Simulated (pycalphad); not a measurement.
Source of the numbers: pycalphad with the COST 507 light-alloy database (1999); pressure 1 atm. The data set is of 1999 and partly superseded. Amounts are mole fractions of atoms.

### Question
Give the equilibrium state of Al-20.7Cu-0.91Li (wt.%) at 252 °C.

### Answer
FCC_A1, fraction 0.687, with 0.16 Cu, 0.20 Li wt.%; ALCULI_TB, fraction 0.261, with 54.8 Cu, 1.5 Li wt.%; ALCULI_T1, fraction 0.052, with 51.1 Cu, 5.6 Li wt.%.

### Question
Give the equilibrium state of Al-20.7Cu-0.91Li (wt.%) at 552 °C.

### Answer
LIQUID, fraction 0.599, with 30.2 Cu, 1.0 Li wt.%; FCC_A1, fraction 0.401, with 4.1 Cu, 0.71 Li wt.%.

Database names, with the compositions (at.%) that they take in these runs: ALCULI_TB: Al 60 Cu 32 Li 8; ALCULI_T1: Al 50 Cu 25 Li 25. FCC_A1 is fcc.
